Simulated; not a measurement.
**Quick settings and what they miss: La2Bi (P1, 6 atoms in the cell)**

Self-consistent single point.

```
CELL_PARAMETERS angstrom
     -2.35004     2.35004     9.37393
      2.35004    -2.35004     9.37393
      2.35004     2.35004    -9.37393
ATOMIC_POSITIONS crystal
  La 0.99950 0.49496 0.49550
  La 0.49875 0.00348 0.49958
  La 0.67683 0.68356 0.99886
  La 0.32360 0.32755 0.01030
  Bi 0.86573 0.85300 0.99543
  Bi 0.13559 0.13745 0.00034
```

Level of theory: PBEsol, PAW files made with PBE (plane waves).

Base settings: basis.ecutwfc = 420 eV; kpoints.mp_grid.grid = 4 4 5; hamiltonian.xc = pbesol; hamiltonian.pseudopotentials = {kind: paw} (the program's default PAW files); scf.occupations.method = cold; scf.occupations.width = 0.272 eV.

Tight run (finer mesh or higher cutoff; not a proven limit): basis.ecutwfc: 420 eV → 590 eV; kpoints.mp_grid.grid: 4 4 5 → 6 6 7; scf.convergence.dr2_threshold: default (1e-07 eV) → 1e-09 eV. It gave Fermi level (on the code's own zero) 11.24 eV; pressure -2.58 GPa; largest force (vector length) 0.267 eV/Å.

Quick runs, as changes from the base:
- A: the base itself
- B: basis.ecutwfc: 420 eV → 250 eV; kpoints.mp_grid.grid: 4 4 5 → 1 1 1; hamiltonian.xc: pbesol → lda; kpoints.mp_grid.shift: default → 0.5 0.5 0.5 [LDA (PW92)]
- C: basis.ecutwfc: 420 eV → 250 eV; kpoints.mp_grid.grid: 4 4 5 → 6 6 6; scf.occupations.method: cold → methfessel_paxton; scf.occupations.width: 0.272 eV → 0.136 eV
- D: basis.ecutwfc: 420 eV → 335 eV; kpoints.mp_grid.grid: 4 4 5 → 6 6 6; hamiltonian.xc: pbesol → lda; scf.convergence.dr2_threshold: default (1e-07 eV) → 0.0001 eV [LDA (PW92)]
- E: basis.ecutwfc: 420 eV → 295 eV; kpoints.mp_grid.grid: 4 4 5 → 4 4 4; hamiltonian.xc: pbesol → lda; scf.occupations.width: 0.272 eV → 0.5 eV; kpoints.mp_grid.shift: default → 0.5 0.5 0.5; scf.convergence.dr2_threshold: default (1e-07 eV) → 0.001 eV [LDA (PW92)]

Energies are extrapolated to zero smearing width, which holds to low order in the width alone.

Dashes: energy of B, D, E, another energy zero; time of B, E, under 30 s.

† marks runs with another functional, U, potentials or spin treatment: their distance from the tight run is not a convergence error alone.

The count of work is k-points × plane waves × bands × iterations; it is no time. Core times come from one kind of shared machine and are given to one figure; runs under 30 s give none.

Pressures in the table are the program's without its Pulay estimate, at a fixed set of plane waves; the tight run's value above holds the estimate.

The starting cell comes from a database of computed structures (which also holds hypothetical and non-ambient phases and stackings), without a prior relaxation at this level. Its atoms were displaced at random from the sites of space group no. 139.

```csv
run,energy less tight (meV/atom),pressure less tight (GPa),largest miss in a force vector (eV/Å),count of work / tight,core time / tight (rough)
A,2.2,0.03,0.010,0.16,0.2
B†,–,-11.19,3.464,0.0027,–
C,324.4,-9.45,0.040,0.20,0.2
D†,–,-1.77,0.023,0.25,0.3
E†,–,-3.22,0.045,0.053,–
```

Among the runs at the tight run's level, the energy misses run from 2.2 to 324.4 meV/atom.

Left out of this page: 1 run of the series outside the window shown, repeating another row's setting, or not comparable.

Keys are those of the program.
